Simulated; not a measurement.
YGe in Pm-3m

```cif
data_GeY
_chemical_formula_sum 'Y1 Ge1'
_space_group_name_H-M_alt 'Pm-3m'
_space_group_IT_number 221
_space_group_name_Hall '-P 4 2 3'
_cell_length_a 3.54160
_cell_length_b 3.54160
_cell_length_c 3.54160
_cell_angle_alpha 90.000
_cell_angle_beta 90.000
_cell_angle_gamma 90.000
loop_
_atom_site_label
_atom_site_type_symbol
_atom_site_symmetry_multiplicity
_atom_site_Wyckoff_symbol
_atom_site_fract_x
_atom_site_fract_y
_atom_site_fract_z
_atom_site_occupancy
Y1 Y 1 a 0.00000 0.00000 0.00000 1
Ge1 Ge 1 b 0.50000 0.50000 0.50000 1
```

Question: Describe the stacking of atomic layers parallel to (001) and the surface mesh of an ideal cut.

Answer: Surface mesh 3.542 Å × 3.542 Å, angle 90.0°, area 12.54 Å². The stacking repeats (up to a lateral shift) every 3.542 Å. Layers (atoms within 0.1 Å grouped), per mesh:

| layer | height (Å) | atoms | gap to next (Å) |
|---|---|---|---|
| 1 | 0.00 | Y | 1.77 |
| 2 | 1.77 | Ge | 1.77 |

Cell and atoms are relaxed ones (PBEsol, not spin-polarised, no dispersion term). This is a model phase: the elements were set into a structure type, and it need not exist. Worked out with spglib and pymatgen to 0.01 Å.
